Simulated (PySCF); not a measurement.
Gas-phase reaction: SeO2 + 2 NF3 → SeF6 + 2 N + O2

Computed with PySCF and rigid-rotor harmonic-oscillator thermochemistry at 1 bar. † marks an energy on the PBE0/def2-TZVP geometry and frequencies; other levels use their own. MP2 freezes the core. 6-31G* has spherical d functions here. Open shells (unrestricted): N (multiplicity 4), O2 (multiplicity 3); the rest are closed-shell singlets. B3LYP is the form with VWN-RPA correlation. Se: all electrons, no relativistic terms. MP2 isn't extrapolated to the basis-set limit.

MP2/def2-TZVPP† gives ΔH°(298 K) = 125 kJ.

Question: What do PBE/def2-SVP, B3LYP/6-31G*, r2SCAN/def2-TZVP† give?

Answer: PBE/def2-SVP: 376 kJ; B3LYP/6-31G*: 234 kJ; r2SCAN/def2-TZVP†: 165 kJ. For scale, ΔH°(298 K) is 125 kJ at this level, 180 kJ at ωB97M-V/def2-TZVP†, and runs from -536 to 1309 kJ over the 19 levels computed.
